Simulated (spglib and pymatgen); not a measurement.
## Co$_{3}$Ni structure problem

Input:

```yaml
crystal:
  lattice:
    - [2.46699, 0.00000, 0.00000]
    - [-1.23349, 2.13648, 0.00000]
    - [0.00000, 0.00000, 8.06368]
  atoms:
    - { symbol: Co, position: [0.00000, 0.00000, 0.50000] }
    - { symbol: Co, position: [0.66667, 0.33333, 0.25098] }
    - { symbol: Co, position: [0.66667, 0.33333, 0.74902] }
    - { symbol: Ni, position: [0.00000, 0.00000, 0.00000] }
```

Q: What is the symmetry of this crystal? Give space group, standard cell and sites.

A: Hexagonal, point group -6m2, Pearson symbol hP4; the primitive cell holds 4 atoms. Sites, in one of the equivalent choices of origin:

Space group P-6m2 (No. 187); a = 2.4670 Å, b = 2.4670 Å, c = 8.0637 Å, α = 90.00°, β = 90.00°, γ = 120.00°

| atom | site | symmetry | x | y | z |
|---|---|---|---|---|---|
| Co | 1b | -6m2 | 0.0000 | 0.0000 | 0.5000 |
| Co | 2i | 3m. | 0.6667 | 0.3333 | 0.2510 |
| Ni | 1a | -6m2 | 0.0000 | 0.0000 | 0.0000 |

Coordinates from mp-1226559 of the Materials Project (computed, not measured). (spglib and pymatgen; tolerance 0.01 Å.)
